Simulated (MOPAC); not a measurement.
Input file for MOPAC: PM3 on SiB-, 2S+1 = 3, a spin state set in the input, which need not be the lowest, a point of a bond scan (R = 1.813 Å). Charge -1.

```
PM3 1SCF PRECISE CHARGE=-1 UHF MS=1 THREADS=1
BSi

B      0.00000000 1     0.00000000 1     0.00000000 1
Si     0.00000000 1     0.00000000 1     1.81348500 1
```

The log:

```
*******************************************************************************
 **                                                                           **
 **                              MOPAC v23.2.5                                **
 **                                                                           **
 *******************************************************************************
 ** MOPAC's Digital Object Identifier: https://doi.org/10.5281/zenodo.6511958 **
 **                                                                           **
 ** Please cite the open-source release paper for use of this MOPAC version:  **
 ** J. E. Moussa and J. J. P. Stewart (2026)                                  **
 ** MOPAC: An open-source semiempirical molecular orbital program             **
 ** J. Open Source Softw., 11(119), 8025, https://doi.org/10.21105/joss.08025 **
 *******************************************************************************

                              PM3 CALCULATION RESULTS

 *******************************************************************************
 *  PM3        - The PM3 Hamiltonian to be used
 *  UHF        - UNRESTRICTED HARTREE-FOCK CALCULATION
 *
 *
 *
 *                 CHARGE ON SYSTEM = -1
 *
 *
 *
 *  MS=        - IN MECI, MAGNETIC COMPONENT OF SPIN =  1.0
 *  PRECISE    - TIGHTER CRITERIA TO BE USED
 *  1SCF       - DO 1 SCF AND THEN STOP
 *  THREADS=1  - MULTI-THREADING NOT USED
 *  T=         - A TIME OF 172800.0 SECONDS REQUESTED
 *  DUMP=N     - RESTART FILE WRITTEN EVERY 7200.0 SECONDS REQUESTED
 *******************************************************************************
PM3 1SCF PRECISE CHARGE=-1 UHF MS=1 THREADS=1
 BSi

   ATOM   CHEMICAL          X               Y               Z
  NUMBER   SYMBOL      (ANGSTROMS)     (ANGSTROMS)     (ANGSTROMS)

     1       B          0.00000000  *   0.00000000  *   0.00000000  *
     2      Si          0.00000000  *   0.00000000  *   1.81348500  *



          CARTESIAN COORDINATES

    NO.       ATOM           X           Y           Z

     1         B          0.0000      0.0000      0.0000
     2        Si          0.0000      0.0000      1.8135

  B: (PM3): J. J. P. STEWART, J. MOL. MOD., 10, 155-164 (2004)
 Si: (PM3): J. J. P. STEWART, J. COMP. CHEM. 10, 209 (1989).

           Empirical Formula: B Si  =     2 atoms



      MOLECULAR POINT GROUP   :   C*v


          UHF CALCULATION, NO. OF ALPHA ELECTRONS =    5
                           NO. OF BETA  ELECTRONS =    3

 -------------------------------------------------------------------------------
 PM3 1SCF PRECISE CHARGE=-1 UHF MS=1 THREADS=1
 BSi



     1SCF WAS SPECIFIED, SO BFGS WAS NOT USED
     SCF FIELD WAS ACHIEVED


                              PM3 CALCULATION
                                                       MOPAC v23.2.5 Linux




          FINAL HEAT OF FORMATION =        129.42067 KCAL/MOL =     541.49608 KJ/MOL


          COSMO AREA              =         90.96 SQUARE ANGSTROMS
          COSMO VOLUME            =         78.55 CUBIC ANGSTROMS

          IONIZATION POTENTIAL    =          2.664220 EV
          ALPHA SOMO LUMO (EV)    =         -3.088  7.164
          BETA  SOMO LUMO (EV)    =         -2.664  3.655
          NO. OF ALPHA ELECTRONS  =          5
          NO. OF BETA  ELECTRONS  =          3
          MOLECULAR WEIGHT        =         38.8955         POINT GROUP:  C*v

          MOLECULAR DIMENSIONS (Angstroms)

            Atom       Atom       Distance
           Si     2    B     1     1.81349
           Si     2    B     1     0.00000
            B     1   Si     2     0.00000


          SCF CALCULATIONS        =          1





   ATOM   CHEMICAL          X               Y               Z
  NUMBER   SYMBOL      (ANGSTROMS)     (ANGSTROMS)     (ANGSTROMS)

     1       B          0.00000000  *   0.00000000  *   0.00000000  *
     2      Si          0.00000000  *   0.00000000  *   1.81348500  *

                             CARTESIAN COORDINATES

   1    B        0.000000000     0.000000000     0.000000000
   2   Si        0.000000000     0.000000000     1.813485000


           Empirical Formula: B Si  =     2 atoms



      MOLECULAR POINT GROUP   :   C*v


          ALPHA EIGENVALUES
 -14.22763  -6.90557  -3.67187  -3.61568  -3.08819   7.16439   7.51595   7.99533


           BETA EIGENVALUES
 -13.93201  -3.76669  -2.66422   3.65471   4.92592   5.62068   7.88381   7.93547


              NET ATOMIC CHARGES AND DIPOLE CONTRIBUTIONS

  ATOM NO.   TYPE          CHARGE      No. of ELECS.   s-Pop       p-Pop
    1          B          -0.096363        3.0964     1.70047     1.39589
    2         Si          -0.903637        4.9036     1.84924     3.05440
 DIPOLE           X         Y         Z       TOTAL
 POINT-CHG.     0.000     0.000    -1.581     1.581
 HYBRID        -0.000    -0.000    -0.781     0.781
 SUM           -0.000    -0.000    -2.363     2.363


          ATOMIC ORBITAL ELECTRON POPULATIONS

     Atom    s        px        py        pz
    1  B   1.70047   0.76569   0.08230   0.54790
    2 Si   1.84924   1.23431   0.91770   0.90239


                    (SZ)    =    1.000000
                    (S**2)  =    2.457127


          ATOMIC ORBITAL SPIN POPULATIONS

    Atom   Total    s     px     py     pz
         Atomic
    1  B -0.0618  0.031 -0.615  0.082  0.440
    2 Si  2.0618 -0.032  0.615  0.918  0.561

 **********************
 *                    *
 * JOB ENDED NORMALLY *
 *                    *
 **********************




 == MOPAC DONE ==
```

The run finished. Its determinant has ⟨S²⟩ = 2.46, a mixture of spin states.

Cost: around 0.020 core-seconds (rough).
